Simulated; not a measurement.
CH5BGe, SMILES `[BH2][Ge][CH3]` (excited triplet) (charge 0, multiplicity 3). This triplet is an excited state, 0.37 eV above the relaxed singlet at the level frozen-core CCSD(T)/cc-pVTZ // B3LYP-D3(BJ)/def2-TZVP.

Cartesian coordinates (Å):
```xyz
8

B      1.8716     0.2753    -0.5205
Ge     0.3307    -0.9546    -0.1423
C     -1.4457    -0.2535     0.4150
H      2.9278    -0.1483    -0.8530
H      1.6320     1.4367    -0.3867
H     -1.3897     0.8361     0.4482
H     -1.7122    -0.6344     1.4009
H     -2.2147    -0.5572    -0.2951
```
Charge 0, spin multiplicity 3.

Question: Give the natural occupations of the active orbitals, the CASSCF energy and the corrected energy for the program with frozen-core fic-MRCISD+Q@CASSCF(6e,6o)/cc-pVTZ // B3LYP-D3(BJ)/def2-TZVP.

Answer: 
natural occupations: 1.98, 1.98, 1.00, 1.00, 0.02, 0.02
CASSCF energy: -2140.8572 Ha
corrected energy: -2141.3068 Ha
weight of the reference: 0.880
